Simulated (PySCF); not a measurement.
Gas-phase reaction: 2 GeH2Cl2 + C4H10 (isobutane) ⇌ 2 GeH3 + 4 CCl + 4 H2

Computed with PySCF (xtb for GFN2) and rigid-rotor harmonic-oscillator thermochemistry at 1 bar. † marks an energy on the PBE0/def2-TZVP geometry and frequencies; other levels use their own. CCSD(T) freezes the core. Open shells (unrestricted): GeH3 (multiplicity 2), CCl (multiplicity 2, electronic degeneracy 4); the rest are closed-shell singlets. GFN2 has no spin-polarisation term. Spin-orbit splitting is ignored; it lowers the true energy and changes the entropy of CCl. B3LYP is the form with VWN-RPA correlation. Ge: all electrons, no relativistic terms. GeH3: computed as isolated molecules; such fragments, hydroxides, amides, oligomers or adducts are transient or little studied in the gas. CCSD(T) isn't extrapolated to the basis-set limit. The harmonic model lacks anharmonicity and excited electronic states, which grow with temperature; levels with a mode under 35 cm⁻¹ are left out. Internal rotation in C4H10 (isobutane) is treated as a harmonic vibration of one conformer, which makes the entropy rough.

ΔH° and ΔS° at 298 K: B3LYP/def2-TZVP† 2619 kJ, 986 J/K; CCSD(T)/def2-SVP† 2729 kJ, 986 J/K; GFN2-xTB 3112 kJ, 976 J/K; M06-2X/def2-TZVP† 2772 kJ, 986 J/K.

Problem. With the heat capacities included, give log10 K (1 bar) at 500, 600, 800, 1400, 1600 K from B3LYP/def2-TZVP†, CCSD(T)/def2-SVP†, GFN2-xTB, M06-2X/def2-TZVP†.

Solution. 
```
T (K)  B3LYP/def2-TZVP†  CCSD(T)/def2-SVP†  GFN2-xTB  M06-2X/def2-TZVP†
-----  ----------------  -----------------  --------  -----------------
500              -221.6             -233.2    -273.7             -237.6
600              -175.7             -185.3    -219.2             -189.1
800              -118.3             -125.5    -151.1             -128.3
1400              -44.5              -48.7     -63.6              -50.3
1600              -32.3              -35.9     -49.0              -37.3
```
